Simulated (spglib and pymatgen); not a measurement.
Space group F-43m (No. 216); a = 7.2163 Å, b = 7.2163 Å, c = 7.2163 Å, α = 90.00°, β = 90.00°, γ = 90.00°

| atom | site | symmetry | x | y | z |
|---|---|---|---|---|---|
| Hf | 4d | -43m | 0.7500 | 0.7500 | 0.7500 |
| Ta | 4a | -43m | 0.0000 | 0.0000 | 0.0000 |
| V | 16e | .3m | 0.3751 | 0.3751 | 0.3751 |

The cell is strained by +3 % along [010]; perpendicular directions and fractional coordinates are kept.

Task: Which space group has the crystal after this change?

Result: Tetragonal, point group -42m (order 8, from 24), Pearson symbol tI12. (No energy is implied.) Sites in one of the equivalent settings:

Space group I-4m2 (No. 119); a = b = 5.1027 Å, c = 7.4328 Å, α = β = γ = 90.00°

| atom | site | symmetry | x | y | z |
|---|---|---|---|---|---|
| Hf | 2d | -4m2 | 0.5000 | 0.0000 | 0.2500 |
| Ta | 2a | -4m2 | 0.0000 | 0.0000 | 0.0000 |
| V | 8i | .m. | 0.0000 | 0.2498 | 0.3751 |

Coordinates from mp-1224275 of the Materials Project (computed, not measured). Analysis: spglib and pymatgen, 0.01 Å.
